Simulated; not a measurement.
A self-consistent single point of the (111) slab of Li2S (cut from a parent of space group no. 225; 9 atoms in the cell) with the unnamed code.

Method of the run: LDA (PW92), default PAW files made with PBE (plane waves; the unnamed code).

The change in words: vacuum of 10 angstrom (first run: 14 Å). Reference geometry:
```yaml
crystal:
  lattice:
    - [4.02443, 0.00000, 0.00000]
    - [2.01221, 3.48526, 0.00000]
    - [0.00000, 0.00000, 22.21481]
  atoms:
    - { symbol: Li, position: [0.66667, 0.66667, 0.31511] }
    - { symbol: Li, position: [0.33333, 0.33333, 0.38906] }
    - { symbol: Li, position: [0.00000, 0.00000, 0.46302] }
    - { symbol: Li, position: [0.66667, 0.66667, 0.53698] }
    - { symbol: Li, position: [0.33333, 0.33333, 0.61094] }
    - { symbol: Li, position: [0.00000, 0.00000, 0.68490] }
    - { symbol: S, position: [0.00000, 0.00000, 0.35208] }
    - { symbol: S, position: [0.33333, 0.33333, 0.50000] }
    - { symbol: S, position: [0.66667, 0.66667, 0.64792] }
```

Reference input (self-consistent single point, DFT, LDA (PW92), plane waves, default PAW files made with PBE): basis.ecutwfc = 420 eV; kpoints.mp_grid.grid = 7 7 1; hamiltonian.xc = lda; hamiltonian.pseudopotentials = {kind: paw} (the program's default PAW files); scf.occupations.method = fermi_dirac; scf.occupations.width = 0.01 eV. This run's input differs from it in these lines:

Input for the unnamed code:
```diff
@@ -5,13 +5,13 @@
     - [2.01221400, 3.48525600, 0.00000000]
-    - [0.00000000, 0.00000000, 22.21481100]
+    - [0.00000000, 0.00000000, 18.21481500]
   atoms:
-    - { symbol: Li, position: [0.66666700, 0.66666700, 0.31510500] }
-    - { symbol: Li, position: [0.33333300, 0.33333300, 0.38906500] }
-    - { symbol: Li, position: [0.00000000, 0.00000000, 0.46302000] }
-    - { symbol: Li, position: [0.66666700, 0.66666700, 0.53698000] }
-    - { symbol: Li, position: [0.33333300, 0.33333300, 0.61094000] }
-    - { symbol: Li, position: [1.00000000, 0.00000000, 0.68489500] }
-    - { symbol: S, position: [0.00000000, 0.00000000, 0.35208500] }
+    - { symbol: Li, position: [0.66666700, 0.66666700, 0.27450200] }
+    - { symbol: Li, position: [0.33333300, 0.33333300, 0.36470400] }
+    - { symbol: Li, position: [0.00000000, 0.00000000, 0.45489900] }
+    - { symbol: Li, position: [0.66666700, 0.66666700, 0.54510100] }
+    - { symbol: Li, position: [0.33333300, 0.33333300, 0.63530300] }
+    - { symbol: Li, position: [0.00000000, 0.00000000, 0.72549800] }
+    - { symbol: S, position: [0.00000000, 0.00000000, 0.31960300] }
     - { symbol: S, position: [0.33333300, 0.33333300, 0.50000000] }
-    - { symbol: S, position: [0.66666700, 0.66666700, 0.64791900] }
+    - { symbol: S, position: [0.66666700, 0.66666700, 0.68040200] }
 basis:
```

The program printed (abridged):

```
SCF iter   1: F=—  HF=-3830.253489 eV  |F-HF|=—  |Δ(HF+E_count)|=         —  Δρ=4.30e-3  dr2=2.76e-2  ethr=1.77e-3  ⟨swp⟩=8.5  Hψ=1252  notcnv=0
all-band conjugate gradients solve this SCF's bands
preconditioner: auto → Resta (q_TF=auto, 1.968 Å⁻¹)
SCF iter   2: F=—  HF=-3830.223895 eV  |F-HF|=—  |Δ(HF+E_count)|=   2.96e-2  Δρ=2.05e-3  dr2=6.04e-3  ethr=7.66e-5  ⟨swp⟩=2.4  Hψ=470  notcnv=0  defer=29
SCF iter   3: F=—  HF=-3830.218467 eV  |F-HF|=—  |Δ(HF+E_count)|=   5.43e-3  Δρ=2.59e-4  dr2=1.89e-4  ethr=1.68e-5  ⟨swp⟩=3.4  Hψ=410  notcnv=0  defer=29
SCF iter   4: F=—  HF=-3830.218454 eV  |F-HF|=—  |Δ(HF+E_count)|=   1.30e-5  Δρ=7.59e-5  dr2=2.45e-5  ethr=5.26e-7  ⟨swp⟩=2.4  Hψ=302  notcnv=0  defer=29
SCF iter   5: F=—  HF=-3830.218435 eV  |F-HF|=—  |Δ(HF+E_count)|=   1.90e-5  Δρ=1.33e-5  dr2=6.07e-7  ethr=6.80e-8  ⟨swp⟩=2.0  Hψ=305  notcnv=0  defer=29
SCF iter   6: F=-3830.218435 eV  HF=-3830.218435 eV  |F-HF|=8.60e-9  |Δ(HF+E_count)|=   1.16e-7  Δρ=4.29e-6  dr2=7.56e-8  ethr=2.78e-10  ⟨swp⟩=12.6  Hψ=1147  notcnv=0
SCF 1 converged in 6 iterations: F = -3830.218435 eV  dr2 = 7.56e-8
Free energy (F): -3830.218435 eV
Internal energy: -3830.218435 eV  (E = F + TS)
E sigma→0 (E₀):  -3830.218435 eV
Fermi energy:    0.711559 eV
--- Forces (eV/Å), atoms counted from 1 ---
  atom   1  Li    -0.00000000     0.00000000     0.43025127
  atom   2  Li     0.00000000    -0.00000000     0.03943523
  atom   3  Li     0.00000000     0.00000000     0.01134886
  atom   4  Li     0.00000000    -0.00000000    -0.01134886
  atom   5  Li     0.00000000     0.00000000    -0.03943523
  atom   6  Li     0.00000000    -0.00000000    -0.43025127
  atom   7  S      0.00000000    -0.00000000    -0.24340295
  atom   8  S     -0.00000000     0.00000000     0.00000000
  atom   9  S     -0.00000000     0.00000000     0.24340295
--- Stress (GPa, compression-positive) ---
       -2.274671       0.000000      -0.000000
        0.000000      -2.274671      -0.000000
       -0.000000      -0.000000      -1.347833
  P = ⅓ Tr σ = -1.9657 GPa (-19.657 kbar)
  The stress holds the Pulay correction. Without it, at fixed plane waves, as pw.x and ABINIT print it: P = -1.9692 GPa
```

The run converged in 6 iterations. Against the reference run the free energy is nearly the same (within 1 meV/atom), the largest force stays at 0.430 eV/Å and the gap on the mesh goes from 2.999 to 2.932 eV.

The starting cell has typed, rounded lattice constants, without a prior relaxation at this level. The slab is cut from that crystal, and its faces are unrelaxed. Its lattice was rescaled by up to half a per cent. Spin polarisation is off, though cut faces can carry moments; a gap of a slab can lie between surface states.
